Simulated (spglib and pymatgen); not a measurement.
The cell below is in an arbitrary setting: basis, origin, orientation and order of atoms are not standard.

```cif
data_Al7Cu5Y
_chemical_formula_sum 'Al7 Cu5 Y1'
_space_group_name_H-M_alt 'P 1'
_space_group_IT_number 1
_cell_length_a 6.61276
_cell_length_b 8.67039
_cell_length_c 12.21262
_cell_angle_alpha 44.769
_cell_angle_beta 89.573
_cell_angle_gamma 49.036
loop_
_space_group_symop_operation_xyz
  'x, y, z'
loop_
_atom_site_label
_atom_site_type_symbol
_atom_site_fract_x
_atom_site_fract_y
_atom_site_fract_z
_atom_site_occupancy
Al1 Al 0.23017 0.19902 0.33229 1
Al2 Al 0.23017 0.62715 0.40416 1
Al3 Al 0.23017 0.07126 0.16975 1
Al4 Al 0.23017 0.19456 0.68479 1
Al5 Al 0.23017 0.49848 0.68479 1
Al6 Al 0.23017 0.65186 0.16975 1
Al7 Al 0.23017 0.50400 0.02731 1
Cu1 Cu 0.73315 0.35071 0.17645 1
Cu2 Cu 0.72719 0.35667 0.67347 1
Cu3 Cu 0.23017 0.08137 0.94994 1
Cu4 Cu 0.72719 0.86199 0.67347 1
Cu5 Cu 0.73315 0.85603 0.17645 1
Y1 Y 0.23017 0.85409 0.67722 1
```

Q: Determine the space group and list the independent atoms.

A: Orthorhombic, point group mm2, Pearson symbol oI26; the primitive cell holds 13 atoms. Sites, in one of the equivalent choices of origin:

Space group Imm2 (No. 44); a = 5.076 Å, b = 8.670 Å, c = 8.601 Å, α = β = γ = 90.00°

```
atom  site  symmetry       x       y       z
----  ----  --------  ------  ------  ------
Y       2a       mm2  0.0000  0.0000  0.9997
Al      2a       mm2  0.0000  0.0000  0.6496
Al      2a       mm2  0.0000  0.0000  0.3446
Al      4d       m..  0.5000  0.1520  0.4921
Al      2b       mm2  0.0000  0.5000  0.2728
Al      4d       m..  0.5000  0.2097  0.0072
Cu      8e         1  0.2485  0.2527  0.2519
Cu      2b       mm2  0.5000  0.0000  0.2270
```

The structure is the DFT-relaxed one (GGA, GGA+U or r2SCAN) of Materials Project entry mp-1216017. (spglib and pymatgen; tolerance 0.01 Å.)
